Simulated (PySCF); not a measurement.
Gas-phase reaction: ZrO₂ + Cl₂ = ZrOCl₂ + O

Computed with PySCF (xtb for GFN2) and rigid-rotor harmonic-oscillator thermochemistry at 1 bar. S°(298 K) at PBE0/def2-TZVP differs from the NASA 1993 table for ZrO₂ (-6 J/mol/K); whether the harmonic model or the table's entry is off was not settled. † marks an energy on the PBE0/def2-TZVP geometry and frequencies; other levels use their own. CCSD(T) freezes the core. Open shells (unrestricted): O (multiplicity 3, electronic degeneracy 9); the rest are closed-shell singlets. GFN2 has no spin-polarisation term. Spin-orbit splitting is ignored; it lowers the true energy and changes the entropy of O. Zr: scalar-relativistic def2 core potential, no spin-orbit coupling. ZrOCl₂: computed as isolated molecules; such fragments, hydroxides, amides, oligomers or adducts are transient or little studied in the gas. CCSD(T) isn't extrapolated to the basis-set limit; its ΔH°(298 K) is -165.1 kJ in def2-SVP and -120.2 kJ in def2-TZVPP. The harmonic model lacks anharmonicity and excited electronic states, which grow with temperature; levels with a mode under 35 cm⁻¹ are left out. Soft modes under 120 cm⁻¹ make the harmonic entropy rough for ZrOCl₂. Warning, large T1 diagnostic: ZrO₂, ZrOCl₂ (CCSD(T)/def2-SVP†, CCSD(T)/def2-TZVPP†).

ΔH° and ΔS° at 298 K: CCSD(T)/def2-SVP† -165 kJ, 12 J/K; CCSD(T)/def2-TZVPP† -120 kJ, 12 J/K; GFN2-xTB 142 kJ, 3 J/K; M06-2X/def2-TZVP† -106 kJ, 12 J/K.

With the heat capacities included, give log10 K (1 bar) at 600, 800, 1000, 1200, 1400 K from CCSD(T)/def2-SVP†, CCSD(T)/def2-TZVPP†, GFN2-xTB, M06-2X/def2-TZVP†.


| T (K) | CCSD(T)/def2-SVP† | CCSD(T)/def2-TZVPP† | GFN2-xTB | M06-2X/def2-TZVP† |
|---|---|---|---|---|
| 600 | 15.1 | 11.2 | -12.1 | 10.0 |
| 800 | 11.6 | 8.7 | -8.9 | 7.8 |
| 1000 | 9.6 | 7.2 | -7.0 | 6.5 |
| 1200 | 8.2 | 6.3 | -5.7 | 5.6 |
| 1400 | 7.3 | 5.6 | -4.7 | 5.0 |
